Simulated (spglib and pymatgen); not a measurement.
Space group R-3, hexagonal axes (No. 148); a = b = 6.007 Å, c = 25.559 Å, α = β = 90.00°, γ = 120.00°

| atom | site | symmetry | x | y | z |
|---|---|---|---|---|---|
| Li | 6c | 3. | 0.0000 | 0.0000 | 0.4172 |
| Li | 6c | 3. | 0.0000 | 0.0000 | 0.0777 |
| Li | 18f | 1 | 0.3086 | 0.3405 | 0.0238 |
| Li | 18f | 1 | 0.0310 | 0.3102 | 0.1417 |
| Nb | 6c | 3. | 0.0000 | 0.0000 | 0.2493 |
| N | 6c | 3. | 0.0000 | 0.0000 | 0.3267 |
| N | 18f | 1 | 0.0014 | 0.3128 | 0.2245 |
| O | 3a | -3. | 0.0000 | 0.0000 | 0.0000 |

### Question
List the spots of the zero-order Laue zone for the beam along [1 -1 0].

### Answer
one of each Friedel pair, out to 0.68 1/Å (kinematic intensities, thin crystal, no double diffraction; above 0.5 % of the strongest):

| hkl | g (1/Å) | d (Å) | I (%) |
|---|---|---|---|
| 006 | 0.235 | 4.260 | 23 |
| 110 | 0.333 | 3.003 | 21 |
| 009 | 0.352 | 2.840 | 39 |
| 113 | 0.353 | 2.832 | 37 |
| 116 | 0.407 | 2.455 | 17 |
| 1 1 -6 | 0.407 | 2.455 | 15 |
| 0 0 12 | 0.470 | 2.130 | 21 |
| 1 1 12 | 0.576 | 1.737 | 100 |
| 1 1 -12 | 0.576 | 1.737 | 4.1 |
| 220 | 0.666 | 1.502 | 7.8 |
| 1 1 -15 | 0.675 | 1.482 | 9.6 |
| 2 2 -3 | 0.676 | 1.479 | 11 |

The structure is the DFT-relaxed one (GGA, GGA+U or r2SCAN) of Materials Project entry mp-6031. Worked out with spglib and pymatgen to 0.01 Å.
